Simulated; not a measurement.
# Deformation potentials of P (puckered monolayer) by GW, part 3 of 4

Does the cheap functional get the change of gap under strain right for P (puckered monolayer)?

A semilocal functional, HSE06 and G0W0, plane waves, PAW. Known limits of the many-body steps: not at the basis limit; coarse mesh for a sheet; bindings not settled in the k mesh.

So far. Step 11 (Biaxial in xy +0.5 %: HSE06): The gap stands +0.69 eV against PBE. Step 13 (Biaxial in xy +1.0 %: PBE): The gap is direct, at Γ.

## Step 14: Biaxial in xy +1.0 %: G0W0

This step: G0W0 on PBE, plane waves, PAW.

input.yaml reads:

```yaml
crystal:
  lattice:
    - [4.6715676127, 0.0, 0.0]
    - [0.0, 3.3369891017, 0.0]
    - [0.0, 0.0, 27.4]
  atoms:
    - { symbol: P, position: [0.0907054984, 0.0, 0.5382303173] }
    - { symbol: P, position: [0.4092945016, 0.5, 0.5382303173] }
    - { symbol: P, position: [0.5907054984, 0.5, 0.4617696827] }
    - { symbol: P, position: [0.9092945016, 0.0, 0.4617696827] }
  periodic: [true, true, false]
kpoints:
  mp_grid: { grid: [4, 6, 1] }
hamiltonian:
  xc: pbe
scf:
  occupations: { method: fixed }
gw:
  n_empty_bands: 556
  ecut_chi: 70.0
  qp_bands: [v2, c2]
  qp_kpoints: band_edges
  screening: { model: contour_deformation }
```

Command:

```console
dft run input.yaml --threads 3 --pin off --max-ram 92160MiB --backend cuda --events-out ev --progress --plain --runs-dir out --devices 1 --max-vram 13GiB  # rebuilt from the run's record
```

Numbers of over 12 decimals in the logs are rounded to 6 here.

Output:

```text
GPUs: using 1 of 1 available (devices: 1).
[...]
GPU FFT provider: cuFFT
GPU libraries: cuBLAS 13.8.2, cuFFT 12.4.0, cuSOLVER 12.3.4
Crystal: 4 atoms, lattice volume = 427.138 Å³
Basis set: ecut = 420 eV, 8427 PW (Γ)
Bands: 14, of which v1, the nominal top of the filled ones, is band 10 counted from 1 (9 counted from 0)
Symmetry: 8 space group operations
[...]
k-points: 12 of 24
[...]
1    12     -3.1873    -8.2171    -3.8851   -12.6568  0.7025    -2.6047    -2.6327  root
[...]
11     9     -6.1269   -15.3897     1.7021   -13.2188  0.6841    -6.6143    -6.5957  root
    11    10     -6.1269   -15.3897     1.7021   -13.2188  0.6841    -6.6143    -6.5957  root
    11    11     -2.6928    -7.6907    -3.9073   -12.1291  0.6996    -2.1356    -2.1617  root
    11    12     -2.6928    -7.6907    -3.9073   -12.1291  0.6996    -2.1356    -2.1617  root
[key lines of the parts left out:]
SCF converged after 6 iterations
Free energy (F): -3022.630647 eV
Fermi energy:    -5.074734 eV
```

It took 52 s on 1 × NVIDIA H100 80GB HBM3 (shared by 6 runs) with 3 threads of AMD EPYC 7R13 (Zen 3), shared host; peak memory 2.7 GiB; 97 s of CPU time.

Numbers from this step:

- bands summed: 566
- plane waves in the screening matrix: 567
- G0W0 gap on the mesh: 1.868 eV
- k of the valence top: 0, 0, 0
- k of the conduction bottom: 0, 0, 0
- starting gap on the mesh: 1.014 eV
- least direct G0W0 gap on the computed points: 1.868 eV

The gap on the mesh goes from 1.01 eV to 1.87 eV, a correction of +0.85 eV. Between the two edge states, bare exchange in place of the xc potential would open the gap by 5.29 eV, and correlation takes back 4.44 eV.

## Step 15: Biaxial in xy +1.0 %: excitons

This step: Bethe-Salpeter equation with static RPA screening on PBE, plane waves, PAW.

input.yaml, the sections that differ from step 14:

```yaml
kpoints:
  mp_grid: { grid: [6, 10, 1] }
gw:
  n_empty_bands: 200
  ecut_chi: 90
  qp_bands: [v1, c1]
  qp_kpoints: []
  bse:
    transition_bands: [v2, c4]
    qp_source: scissors
    spin: singlet
    broadening: 0.05
    e_max: 4
    de: 0.05
    n_excitons: 12
    scissors: 0.854
# crystal, hamiltonian, scf: as in step 14
```

Output:

```text
GPUs: using 1 of 1 available (devices: 1).
[...]
GPU FFT provider: cuFFT
GPU libraries: cuBLAS 13.8.2, cuFFT 12.4.0, cuSOLVER 12.3.4
Crystal: 4 atoms, lattice volume = 427.138 Å³
Basis set: ecut = 420 eV, 8427 PW (Γ)
Bands: 14, of which v1, the nominal top of the filled ones, is band 10 counted from 1 (9 counted from 0)
Symmetry: 8 space group operations
[...]
k-points: 24 of 60
[...]
k-point 2: bands = [... 6 lower, -9.0638, -8.1229, -6.5580, -5.3126, -3.6508, -3.4859, -1.1985, -1.0299]
  k-point 23: bands = [... 6 lower, -9.5556, -9.5556, -6.1318, -6.1318, -2.6967, -2.6967, -1.3795, -1.3795]
--- G₀W₀: static screening alone, 60 q-points, 200 empty bands' worth ---
[...]
no quasiparticle row is asked (gw.qp_kpoints: []): no self-energy is formed
[...]
direct gap over the transition bands E_g = 1.8696 eV
[...]
solver: dense (480 poles)
[...]
[key lines of the parts left out:]
SCF converged after 6 iterations
Free energy (F): -3022.646694 eV
Fermi energy:    -5.079830 eV
```

Run time: 26 s. Hardware: 1 × NVIDIA H100 80GB HBM3 (shared by 6 runs) with 3 threads; peak memory 2.6 GiB.

This step gave:

```yaml
lowest_singlet_exciton: 1.157 eV
binding_of_the_lowest_state_below_the_direct_gap: 0.7127 eV
first_strong_exciton_over_a_fiftieth_of_the_strongest_listed: 1.157 eV
direct_gap_of_the_transition_levels: 1.870 eV
transitions_in_the_window: 480
```

The lowest singlet stands at 1.157 eV, 0.713 eV under the least direct gap on its mesh.

## Step 16: Biaxial in xy +1.0 %: HSE06

This step: DFT, HSE06, plane waves, PAW.

input.yaml reads:

```yaml
crystal:
  lattice:
    - [4.6715676127, 0.0, 0.0]
    - [0.0, 3.3369891017, 0.0]
    - [0.0, 0.0, 27.4]
  atoms:
    - { symbol: P, position: [0.0907054984, 0.0, 0.5382303173] }
    - { symbol: P, position: [0.4092945016, 0.5, 0.5382303173] }
    - { symbol: P, position: [0.5907054984, 0.5, 0.4617696827] }
    - { symbol: P, position: [0.9092945016, 0.0, 0.4617696827] }
  periodic: [true, true, false]
kpoints:
  mp_grid: { grid: [4, 6, 1] }
  band_path:
    path: [[0.0, 0.0, 0.0], [0.5, 0.0, 0.0], [0.5, 0.5, 0.0], [0.0, 0.5, 0.0]]
    npoints: 1
hamiltonian:
  xc: hse06
scf:
  occupations: { method: fixed }
  n_extra_bands: 5
output:
  eigenvalues: true
```

Output:

```text
[...]
GPUs: using 1 of 1 available (devices: 1).
[...]
GPU FFT provider: cuFFT
GPU libraries: cuBLAS 13.8.2, cuFFT 12.4.0, cuSOLVER 12.3.4
Crystal: 4 atoms, lattice volume = 427.138 Å³
Basis set: ecut = 420 eV, 8427 PW (Γ)
Bands: 15, of which v1, the nominal top of the filled ones, is band 10 counted from 1 (9 counted from 0)
Symmetry: 8 space group operations
[...]
k-points: 12 of 24
[...]
k-point 0: bands = [... 6 lower, -9.2092, -7.4807, -7.1960, -5.5308, -3.8200, -3.2485, -2.1495, -1.4435, ... 1 higher]
  k-point 1: bands = [... 6 lower, -10.0682, -8.6909, -7.1438, -5.6860, -3.4986, -2.8595, -0.8447, -0.4890, ... 1 higher]
  k-point 2: bands = [... 6 lower, -9.2379, -8.7206, -7.5401, -6.4938, -3.6640, -2.8465, -2.4640, -1.9304, ... 1 higher]
  k-point 11: bands = [... 6 lower, -10.4569, -10.4569, -6.7049, -6.7049, -2.3383, -2.3383, -0.8905, -0.8905, ... 1 higher]
  the weakly bound empty levels are not read free of the cell's end (exact_exchange)
[key lines of the parts left out:]
Free energy (F): -3024.388680 eV
Fermi energy:    -5.530823 eV
```

Elapsed: 10 s, on 1 × NVIDIA H100 80GB HBM3 (shared by 6 runs) with 3 threads; peak memory 1.6 GiB; 15 s of CPU time.

Numbers from this step:

- gap: 1.711 eV
- valence top at: Γ
- conduction bottom at: Γ
- least direct gap: 1.711 eV
- ionisation potential (top face): 5.531 eV
- electron affinity (top face): 3.820 eV

The gap stands +0.70 eV against PBE.

## Step 17: Uniaxial along x -3.0 %: relaxing the ions

This step: DFT, PBE, plane waves, PAW.

The cell differs from the one that the last finished run ended in (a 4.672 → 4.487 Å, b 3.337 → 3.304 Å).

input.yaml reads:

```yaml
crystal:
  lattice:
    - [4.486555034, 0.0, 0.0]
    - [0.0, 3.3039496056, 0.0]
    - [0.0, 0.0, 27.4]
  atoms:
    - { symbol: P, position: [0.0887029932, 0.0, 0.5383876146] }
    - { symbol: P, position: [0.4112970068, 0.5, 0.5383876146] }
    - { symbol: P, position: [0.5887029932, 0.5, 0.4616123854] }
    - { symbol: P, position: [0.9112970068, 0.0, 0.4616123854] }
  periodic: [true, true, false]
kpoints:
  mp_grid: { grid: [4, 6, 1] }
hamiltonian:
  xc: pbe
scf:
  occupations: { method: fermi_dirac, width: 0.02 }
relax:
  f_tol: 0.01
output:
  write_density: true
  write_potential: true
  elf: true
  volumetric_format: npy
```

Output:

```text
GPUs: using 1 of 1 available (devices: 1).
[...]
GPU FFT provider: cuFFT
GPU libraries: cuBLAS 13.8.2, cuFFT 12.4.0, cuSOLVER 12.3.4
Crystal: 4 atoms, lattice volume = 406.160 Å³
Basis set: ecut = 420 eV, 7983 PW (Γ), exchange–correlation on 60×48×384 points (8 copies of the dense FFT grid, shifted against one another)
Bands: 14, of which v1, the nominal top of the filled ones, is band 10 counted from 1 (9 counted from 0)
[...]
--- Relaxed structure (4 steps of the walk, 4 accepted, 0 SCFs on fresh bases) ---
  F+E_penalty+E_count = -3022.62531748 eV   max|allowed force component| = 4.575e-3 eV/Å
  cell:  # Å, volume = 406.1598 Å³
    - [4.486555034, 0.0, 0.0]
    - [0.0, 3.3039496056, 0.0]
    - [0.0, 0.0, 27.4]
  atoms:
    - { symbol: P, position: [0.084039, 0, 0.538719] }
    - { symbol: P, position: [0.415961, 0.5, 0.538719] }
    - { symbol: P, position: [0.584039, 0.5, 0.461281] }
    - { symbol: P, position: [0.915961, 0, 0.461281] }
[key lines of the parts left out:]
SCF converged after 2 iterations
Free energy (F): -3022.625317 eV
Fermi energy:    -4.558978 eV
```

It took 4.6 s on 1 × NVIDIA H100 80GB HBM3 (shared by 6 runs) with 3 threads; peak memory 1 GiB; 5.4 s of CPU time.

The steps of the relaxation:

| step | energy less that of the first step (eV) | largest force component (eV/Å) |
| --- | --- | --- |
| 1 | 0.0000 | 0.4503 |
| 2 | -0.0169 | 0.1811 |
| 3 | -0.0200 | 0.0045 |
| 4 | -0.0200 | 0.0046 |

Forces are held to the 8 operations that the run works with; a distortion that breaks them can't arise in this run.

The atoms that moved most (Å):

| atom | dx | dy | dz | length |
| --- | --- | --- | --- | --- |
| P3 | -0.021 | 0.000 | -0.009 | 0.023 |
| P2 | 0.021 | 0.000 | 0.009 | 0.023 |
| P4 | 0.021 | 0.000 | -0.009 | 0.023 |
| P1 | -0.021 | 0.000 | 0.009 | 0.023 |

The relaxed structure:

```cif
data_structure
_symmetry_space_group_name_H-M 'P 1'
_symmetry_Int_Tables_number 1
_cell_length_a 4.4866
_cell_length_b 3.3039
_cell_length_c 27.4000
_cell_angle_alpha 90.000
_cell_angle_beta 90.000
_cell_angle_gamma 90.000
_cell_volume 406.16
loop_
_atom_site_label
_atom_site_type_symbol
_atom_site_fract_x
_atom_site_fract_y
_atom_site_fract_z
_atom_site_occupancy
P1 P 0.08404 0.00000 0.53872 1
P2 P 0.41596 0.50000 0.53872 1
P3 P 0.58404 0.50000 0.46128 1
P4 P 0.91596 0.00000 0.46128 1
```

## Step 18: Uniaxial along x -3.0 %: PBE

input.yaml reads:

```yaml
crystal:
  lattice:
    - [4.486555034, 0.0, 0.0]
    - [0.0, 3.3039496056, 0.0]
    - [0.0, 0.0, 27.4]
  atoms:
    - { symbol: P, position: [0.0840387148, 0.0, 0.5387190081] }
    - { symbol: P, position: [0.4159612852, 0.5, 0.5387190081] }
    - { symbol: P, position: [0.5840387148, 0.5, 0.4612809919] }
    - { symbol: P, position: [0.9159612852, 0.0, 0.4612809919] }
  periodic: [true, true, false]
kpoints:
  mp_grid: { grid: [4, 6, 1] }
  band_path:
    path: [[0.0, 0.0, 0.0], [0.5, 0.0, 0.0], [0.5, 0.5, 0.0], [0.0, 0.5, 0.0]]
    npoints: 1
hamiltonian:
  xc: pbe
scf:
  occupations: { method: fermi_dirac, width: 0.02 }
  n_extra_bands: 5
output:
  eigenvalues: true
  forces: true
  stress: true
```

Output:

```text
[...]
GPUs: using 1 of 1 available (devices: 1).
[...]
GPU FFT provider: cuFFT
GPU libraries: cuBLAS 13.8.2, cuFFT 12.4.0, cuSOLVER 12.3.4
Crystal: 4 atoms, lattice volume = 406.160 Å³
Basis set: ecut = 420 eV, 7983 PW (Γ), exchange–correlation on 60×48×384 points (8 copies of the dense FFT grid, shifted against one another)
[...]
k-point 1: bands = [... 6 lower, -9.2777, -7.8165, -6.6251, -5.0934, -3.8560, -2.9361, -1.1184 (-1.1183°), -0.7817, ... 1 higher]
  k-point 2: bands = [... 6 lower, -8.4851, -7.7719, -6.8083, -5.9062, -3.9294, -3.0479, -2.7347, -2.2746, ... 1 higher]
  k-point 11: bands = [... 6 lower, -9.7205, -9.7205, -6.1975, -6.1975, -2.5519, -2.5519, -0.8194, -0.8194, ... 1 higher]
  ° read free of the cell's end (the report's vacuum.weakly_bound_levels)
[key lines of the parts left out:]
SCF converged after 6 iterations
Free energy (F): -3022.625317 eV
Fermi energy:    -4.558538 eV
P = ½ c Tr σ = 0.8194 N/m
```

Elapsed: 4.3 s, on 1 × NVIDIA H100 80GB HBM3 (shared by 6 runs) with 3 threads; peak memory 1 GiB.

Numbers from this step:

| Quantity | Value |
| --- | --- |
| gap | 0.7793 eV |
| valence top at | Γ |
| conduction bottom at | Γ |
| least direct gap | 0.7793 eV |
| ionisation potential (top face) | 4.948 eV |
| electron affinity (top face) | 4.169 eV |

The gap is direct, at Γ.

## Step 19: Uniaxial along x -3.0 %: G0W0

This step: G0W0 on PBE, plane waves, PAW.

input.yaml, the sections that differ from step 18:

```yaml
kpoints:
  mp_grid: { grid: [4, 6, 1] }
scf:
  occupations: { method: fixed }
gw:
  n_empty_bands: 556
  ecut_chi: 70.0
  qp_bands: [v2, c2]
  qp_kpoints: band_edges
  screening: { model: contour_deformation }
# crystal, hamiltonian: as in step 18
# output: removed
```

Output:

```text
GPUs: using 1 of 1 available (devices: 1).
[...]
GPU FFT provider: cuFFT
GPU libraries: cuBLAS 13.8.2, cuFFT 12.4.0, cuSOLVER 12.3.4
Crystal: 4 atoms, lattice volume = 406.160 Å³
Basis set: ecut = 420 eV, 7983 PW (Γ)
Bands: 14, of which v1, the nominal top of the filled ones, is band 10 counted from 1 (9 counted from 0)
Symmetry: 8 space group operations
[...]
k-points: 12 of 24
[...]
1    12     -2.9360    -8.4642    -4.0362   -12.9834  0.6761    -2.4144    -2.4530  root
[...]
11     9     -6.1974   -15.4712     1.8330   -13.2365  0.6593    -6.6220    -6.5991  root
    11    10     -6.1974   -15.4712     1.8330   -13.2365  0.6593    -6.6220    -6.5991  root
    11    11     -2.5517    -7.4754    -3.9880   -11.9049  0.6788    -2.0796    -2.1103  root
    11    12     -2.5517    -7.4754    -3.9880   -11.9049  0.6788    -2.0796    -2.1103  root
[key lines of the parts left out:]
SCF converged after 6 iterations
Free energy (F): -3022.625356 eV
Fermi energy:    -4.948074 eV
```

Run time: 36 s. Hardware: 1 × NVIDIA H100 80GB HBM3 (shared by 6 runs) with 3 threads; peak memory 2.6 GiB.

This step gave:

```yaml
bands_summed: 566
plane_waves_in_the_screening_matrix: 547
g0w0_gap_on_the_mesh: 1.482 eV
k_of_the_valence_top: 0, 0, 0
k_of_the_conduction_bottom: 0, 0, 0
starting_gap_on_the_mesh: 0.7793 eV
least_direct_g0w0_gap_on_the_computed_points: 1.482 eV
```

The gap on the mesh goes from 0.78 eV to 1.48 eV, a correction of +0.70 eV. Between the two edge states, bare exchange in place of the xc potential would open the gap by 5.20 eV, and correlation takes back 4.50 eV.

## Step 20: Uniaxial along x -3.0 %: excitons

This step: Bethe-Salpeter equation with static RPA screening on PBE, plane waves, PAW.

input.yaml, the sections that differ from step 19:

```yaml
kpoints:
  mp_grid: { grid: [6, 10, 1] }
gw:
  n_empty_bands: 190
  ecut_chi: 90
  qp_bands: [v1, c1]
  qp_kpoints: []
  bse:
    transition_bands: [v2, c4]
    qp_source: scissors
    spin: singlet
    broadening: 0.05
    e_max: 4
    de: 0.05
    n_excitons: 12
    scissors: 0.703
# crystal, hamiltonian, scf: as in step 19
```

Output:

```text
GPUs: using 1 of 1 available (devices: 1).
[...]
GPU FFT provider: cuFFT
GPU libraries: cuBLAS 13.8.2, cuFFT 12.4.0, cuSOLVER 12.3.4
Crystal: 4 atoms, lattice volume = 406.160 Å³
Basis set: ecut = 420 eV, 7983 PW (Γ)
Bands: 14, of which v1, the nominal top of the filled ones, is band 10 counted from 1 (9 counted from 0)
Symmetry: 8 space group operations
[...]
k-points: 24 of 60
[...]
k-point 2: bands = [... 6 lower, -9.1601, -7.9331, -6.6062, -5.2034, -3.7268, -3.2906, -1.0219, -0.7755]
  k-point 23: bands = [... 6 lower, -9.7279, -9.7279, -6.2048, -6.2048, -2.5580, -2.5580, -0.8269, -0.8269]
--- G₀W₀: static screening alone, 60 q-points, 190 empty bands' worth ---
[...]
no quasiparticle row is asked (gw.qp_kpoints: []): no self-energy is formed
[...]
direct gap over the transition bands E_g = 1.4841 eV
[...]
solver: dense (480 poles)
[...]
[key lines of the parts left out:]
SCF converged after 6 iterations
Free energy (F): -3022.642770 eV
Fermi energy:    -4.955798 eV
```

It took 30 s on 1 × NVIDIA H100 80GB HBM3 (shared by 6 runs) with 3 threads; peak memory 2.5 GiB; 64 s of CPU time.

Numbers from this step:

```
lowest singlet exciton                                         : 0.8597 eV
binding of the lowest state below the direct gap               : 0.6243 eV
first strong exciton (over a fiftieth of the strongest listed) : 0.8597 eV
direct gap of the transition levels                            : 1.484 eV
transitions in the window                                      : 480
```

The lowest singlet stands at 0.860 eV, 0.624 eV under the least direct gap on its mesh.

## Step 21: Uniaxial along x -3.0 %: HSE06

This step: DFT, HSE06, plane waves, PAW.

input.yaml reads:

```yaml
crystal:
  lattice:
    - [4.486555034, 0.0, 0.0]
    - [0.0, 3.3039496056, 0.0]
    - [0.0, 0.0, 27.4]
  atoms:
    - { symbol: P, position: [0.0840387148, 0.0, 0.5387190081] }
    - { symbol: P, position: [0.4159612852, 0.5, 0.5387190081] }
    - { symbol: P, position: [0.5840387148, 0.5, 0.4612809919] }
    - { symbol: P, position: [0.9159612852, 0.0, 0.4612809919] }
  periodic: [true, true, false]
kpoints:
  mp_grid: { grid: [4, 6, 1] }
  band_path:
    path: [[0.0, 0.0, 0.0], [0.5, 0.0, 0.0], [0.5, 0.5, 0.0], [0.0, 0.5, 0.0]]
    npoints: 1
hamiltonian:
  xc: hse06
scf:
  occupations: { method: fixed }
  n_extra_bands: 5
output:
  eigenvalues: true
```

Output:

```text
[...]
GPUs: using 1 of 1 available (devices: 1).
[...]
GPU FFT provider: cuFFT
GPU libraries: cuBLAS 13.8.2, cuFFT 12.4.0, cuSOLVER 12.3.4
Crystal: 4 atoms, lattice volume = 406.160 Å³
Basis set: ecut = 420 eV, 7983 PW (Γ)
Bands: 15, of which v1, the nominal top of the filled ones, is band 10 counted from 1 (9 counted from 0)
Symmetry: 8 space group operations
[...]
k-points: 12 of 24
[...]
k-point 0: bands = [... 6 lower, -9.1270, -7.3613, -7.3035, -5.3908, -3.9341, -3.0820, -1.8154, -1.0307, ... 1 higher]
  k-point 1: bands = [... 6 lower, -10.1800, -8.4997, -7.2350, -5.5531, -3.5907, -2.5909, -0.6304, -0.2137, ... 1 higher]
  k-point 2: bands = [... 6 lower, -9.2887, -8.4969, -7.4344, -6.4280, -3.7082, -2.6869, -2.3970, -1.9126, ... 1 higher]
  k-point 11: bands = [... 6 lower, -10.6487, -10.6487, -6.7842, -6.7842, -2.1964, -2.1964, -0.2824, -0.2824, ... 1 higher]
  the weakly bound empty levels are not read free of the cell's end (exact_exchange)
[key lines of the parts left out:]
Free energy (F): -3024.405181 eV
Fermi energy:    -5.390847 eV
```

It took 19 s on 1 × NVIDIA H100 80GB HBM3 (shared by 6 runs) with 3 threads; peak memory 1.5 GiB; 23 s of CPU time.

This step gave:

* gap: 1.457 eV
* valence top at: Γ
* conduction bottom at: Γ
* least direct gap: 1.457 eV
* ionisation potential (top face): 5.391 eV
* electron affinity (top face): 3.934 eV

The gap stands +0.68 eV against PBE.

(Part 3 of 4 ends here.)

[Paths, hosts, dates, memory and timing lines, banners, echoed tables and standing remarks are left out of the program output.]

[Logs are printed without paths, hosts, clocks, repeated set-up lines and the standing remarks that a program may print on its own settings, such as how far it seeks lower states.]

[Runs of the session that timed out or met a known fault of the program may be left out.]

[Cells called generated may have been cut or substituted from an entry of the Crystallography Open Database or the Materials Project.]

[Hosts, paths, dates, database ids (printed as entryN), source tags and the programs' standing remarks are cut or masked in the printed files.]
